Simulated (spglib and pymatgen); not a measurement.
Space group P4/mmm (No. 123); a = b = 3.986 Å, c = 7.605 Å, α = β = γ = 90.00°

```csv
atom,site,symmetry,x,y,z
Ba,1a,4/mmm,0.0000,0.0000,0.0000
Pr,1b,4/mmm,0.0000,0.0000,0.5000
Co,2h,4mm,0.5000,0.5000,0.2535
O,4i,2mm.,0.0000,0.5000,0.2735
O,1c,4/mmm,0.5000,0.5000,0.0000
O,1d,4/mmm,0.5000,0.5000,0.5000
```

Question: Describe the stacking of atomic layers parallel to (110) and the surface mesh of an ideal cut.

Answer: Surface mesh 5.637 Å × 7.605 Å, angle 90.0°, area 42.87 Å². The stacking repeats (up to a lateral shift) every 2.818 Å. Layers (atoms within 0.1 Å grouped), per mesh:

```json
[
 {"layer": "1", "height (Å)": "0.00", "atoms": "O4", "gap to next (Å)": "1.41"},
 {"layer": "2", "height (Å)": "1.41", "atoms": "Co2 O2 Ba Pr", "gap to next (Å)": "1.41"}
]
```

The structure is the DFT-relaxed one (GGA, GGA+U or r2SCAN) of Materials Project entry mp-22751. Worked out with spglib and pymatgen to 0.01 Å.
